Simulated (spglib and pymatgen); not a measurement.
**CsCr5Te8: a form to analyse**

```
CELL_PARAMETERS angstrom
     10.33527    -2.01276     0.00000
     10.33527     2.01276     0.00000
     -2.45167     0.00000     9.50336
ATOMIC_POSITIONS crystal
  Cs 0.50000 0.50000 0.50000
  Cr 0.33989 0.33989 0.01499
  Cr 0.66011 0.66011 0.98501
  Cr 0.29582 0.29582 0.66888
  Cr 0.70418 0.70418 0.33112
  Cr 0.00000 0.00000 0.00000
  Te 0.23919 0.23919 0.15764
  Te 0.76081 0.76081 0.84236
  Te 0.57415 0.57415 0.15484
  Te 0.42585 0.42585 0.84516
  Te 0.08891 0.08891 0.83334
  Te 0.91109 0.91109 0.16666
  Te 0.17206 0.17206 0.49081
  Te 0.82794 0.82794 0.50919
```

Problem. Compute the reciprocal basis b1, b2, b3 (a_i·b_j = 2π δ_ij).

Solution. rows in 1/Å:
```
 0.3040  -1.5608   0.0784
 0.3040   1.5608   0.0784
 0.0000   0.0000   0.6612
```

Zone volume 0.6274 Å⁻³.

Problem. How many irreducible k-points remain of a Γ-centred 8×8×4 mesh, with time reversal?

Solution. 78 of 256.

Structure: Materials Project mp-866025, relaxed with DFT. Analysis: spglib and pymatgen, 0.01 Å.
